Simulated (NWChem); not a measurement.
Species: CH5InS2; SMILES [CH3][In]([SH])[SH]

```xyz
9

In     0.2743     0.0096    -0.0010
C      2.4250     0.0268     0.0019
H      2.8038    -0.5951    -0.8214
H      2.7918    -0.3810     0.9548
H      2.7891     1.0561    -0.1176
S     -1.0917    -1.9816     0.0008
H     -0.0327    -2.8217    -0.0033
S     -1.0410     2.0281     0.0005
H     -2.2208     1.3692     0.0056
```
Atoms are numbered in this order, from 1.

Computed with NWChem. Medium grid unless said otherwise, to which SCAN and Minnesota functionals are sensitive. All runs use the structure optimised with PBE0/def2-SVP. No frequency run checked for a minimum. def2 effective core potentials on In; no spin-orbit coupling.

Task: Among these, which level gives the lowest value of “highest occupied level (eV)”?
A. B3LYP/def2-SVP
B. LRC-wPBEh/def2-SVP
C. BLYP/def2-SVP
D. r2SCAN0/def2-SVP

Result: B, LRC-wPBEh/def2-SVP. Values: LRC-wPBEh/def2-SVP -8.90; r2SCAN0/def2-SVP -7.24; B3LYP/def2-SVP -6.72; BLYP/def2-SVP -5.57
